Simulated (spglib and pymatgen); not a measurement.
Sm3Ga: one structure

```yaml
crystal:
  lattice:
    - [4.80594, 0.00000, 0.00000]
    - [0.00000, 4.80594, 0.00000]
    - [0.00000, 0.00000, 4.80594]
  atoms:
    - { symbol: Sm, position: [0.50000, 0.50000, 0.00000] }
    - { symbol: Sm, position: [0.00000, 0.50000, 0.50000] }
    - { symbol: Sm, position: [0.50000, 0.00000, 0.50000] }
    - { symbol: Ga, position: [0.00000, 0.00000, 0.00000] }
```

Question: Give the reciprocal lattice vectors (with 2π) and the volume of the Brillouin zone.

Answer: rows in 1/Å:
```
1.3074  0.0000  0.0000
0.0000  1.3074  0.0000
0.0000  0.0000  1.3074
```

Zone volume 2.235 Å⁻³.

Question: How many irreducible k-points remain of a Γ-centred 5×5×5 mesh, with time reversal?

Answer: 10 of 125.

Coordinates from mp-20366 of the Materials Project (computed, not measured). By spglib and pymatgen, symprec 0.01 Å.
